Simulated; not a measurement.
Process, species as SMILES: COB(N)N -> COB([NH])N + H atom (the H-N bond at the site shown breaks; other sites are not compared here)
Each molecule is optimised on its own at B3LYP-D3(BJ)/def2-TZVP, one conformer each, not searched for the lowest. Frequencies are from the program.

Property: bond dissociation energy (enthalpy at 298 K, with B3LYP-D3(BJ) rigid-rotor harmonic-oscillator terms), in eV. Valence correlation only, unless marked. Open shells are spin-unrestricted. No spin-orbit coupling. Non-relativistic unless marked X2C. Basis-set limits of correlation are two-point, X^-3; Hartree-Fock from the larger set.

```json
[
 {"level": "HF/6-31G", "program": "unnamed code", "bond dissociation energy (eV)": "3.77"},
 {"level": "HF/cc-pVDZ", "program": "unnamed code", "bond dissociation energy (eV)": "3.45"}
]
```

### Question
Predict the CCSD(T)/CBS(cc-pVTZ,cc-pVQZ) result.

### Answer
4.94 eV, so HF/cc-pVDZ differs from it by -1.49 eV.
